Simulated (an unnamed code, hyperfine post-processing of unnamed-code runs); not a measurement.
# LiVPO4: working out a paramagnetic 31P shift

A spin-polarised calculation (DFT, PBEsol+U, plane-wave PAW, default files (PAW set soft_2), collinear spin, scalar-relativistic; the unnamed code) with all V moments parallel (S = 1.5 each) puts a spin density ρ↑ − ρ↓ of 0.4529 e/Å³, counted along the moments, at one P nucleus (6 V through links of 126 to 132° (6)). Take g = 2, spin-only moments and Θ = 0 K (a pure Curie law); γ/2π of 31P is 17.2515 MHz/T.

**Task.** Find the contact field, the hyperfine constant and the contact shift at 298 K and 400 K, supposing that the crystal is a paramagnet with these local moments at both.

1. A spin density ρ_s carries a moment density μB ρ_s, and the contact field is B_c = (2μ₀/3) μB ρ_s. For 1 e/Å³ that is 7.769 T, so B_c = 3.519 T.

2. With H = A S·I summed over the ions, A = γB_c/(2πS) = 17.2515 × 3.519 / 1.5 = 40.5 MHz.

3. In a field B0 the paramagnet reaches only a fraction of saturation, M/M_sat = g μB (S + 1) B0 / [3 k_B (T − Θ)]. At 298 K this is 3.7568e-03 per tesla, or 3.53 % at 9.4 T.

4. The shift is that fraction of B_c over B0, so B0 drops out: δ = 3.519 × 3.7568e-03 × 10⁶ = 13200 ppm at 298 K.

5. At 400 K it scales by (298 − Θ)/(400 − Θ) = 0.745, to 9850 ppm.

6. The sign says that the spin at the nucleus is parallel to the V moments, as where half-filled orbitals delocalise onto the site. Over this level and the 2 others of the session's ladder with the same moment and an open gap (any hybrids aside), the field runs from 3.26 to 4.01 T. Spin flips in this cell gave a rough Θ of -321 K, not relied on, which would scale the first shift by 0.48. Orbital and pseudocontact parts are not included.

Wall times in the study that this comes from, which may hold more runs than are used here (unnamed code, LiVPO4, 28 atoms), all on 8 threads of AMD EPYC 7R43 (Zen 3), shared host:

| run | level | k-mesh | cutoff | runs | wall time |
| --- | --- | --- | --- | --- | --- |
| relaxation of atoms and fields at the nuclei | PBEsol+U, spin-polarised | 4×4×3 | 420 eV | 1 | 84 s |
| SCF and fields at the nuclei | PBEsol+U, spin-polarised | 4×5×3 | 420 eV | 3 | 21 to 33 s each |
| SCF and fields at the nuclei | r2SCAN+U, spin-polarised | 4×5×3 | 500 eV | 1 | 36 s |
| SCF and fields at the nuclei (altered settings) | PBEsol+U, spin-polarised | 4×5×3 | 420 eV | 1 | 19 s |

[Hosts, paths, dates, database ids (printed as entryN), source tags and the programs' standing remarks are cut or masked in the printed files.]
